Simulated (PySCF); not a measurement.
Gas-phase reaction: CH₃CHO (ethanal) + O → 2 HCHO (formaldehyde)

Method: PySCF energies plus ideal-gas RRHO corrections (1 bar). The comparison is the NASA 1993 polynomial table, which mixes measured and estimated data. † marks an energy on the PBE0/def2-TZVP geometry and frequencies; other levels use their own. CCSD(T) freezes the core. Open shells (unrestricted): O (multiplicity 3, electronic degeneracy 9); the rest are closed-shell singlets. Spin-orbit splitting is ignored; it lowers the true energy and changes the entropy of O. CCSD(T) isn't extrapolated to the basis-set limit; its ΔH°(298 K) is -275.5 kJ in def2-SVP and -287.2 kJ in def2-TZVPP. The harmonic model lacks anharmonicity and excited electronic states, which grow with temperature; levels with a mode under 35 cm⁻¹ are left out. Internal rotation in CH₃CHO (ethanal) is treated as a harmonic vibration of one conformer, which makes the entropy rough.

```json
[
 {"level": "table", "ΔH°(298 K), kJ": "-300.1", "minus table": "-", "ΔG°(2500 K), kJ": "-302.1"},
 {"level": "BLYP/def2-TZVP†", "ΔH°(298 K), kJ": "-333.2", "minus table": "-33.1", "ΔG°(2500 K), kJ": "-330.4"},
 {"level": "CCSD(T)/def2-TZVPP†", "ΔH°(298 K), kJ": "-287.2", "minus table": "12.9", "ΔG°(2500 K), kJ": "-284.4"},
 {"level": "M06-2X/def2-TZVP†", "ΔH°(298 K), kJ": "-297.7", "minus table": "2.4", "ΔG°(2500 K), kJ": "-294.9"},
 {"level": "PBE/def2-SVP", "ΔH°(298 K), kJ": "-330.9", "minus table": "-30.8", "ΔG°(2500 K), kJ": "-326.5"},
 {"level": "PBE/def2-TZVP†", "ΔH°(298 K), kJ": "-327.1", "minus table": "-27.0", "ΔG°(2500 K), kJ": "-324.3"},
 {"level": "PBE0/def2-TZVP", "ΔH°(298 K), kJ": "-282.4", "minus table": "17.7", "ΔG°(2500 K), kJ": "-279.6"},
 {"level": "LDA/def2-TZVP†", "ΔH°(298 K), kJ": "-374.9", "minus table": "-74.8", "ΔG°(2500 K), kJ": "-372.1"}
]
```
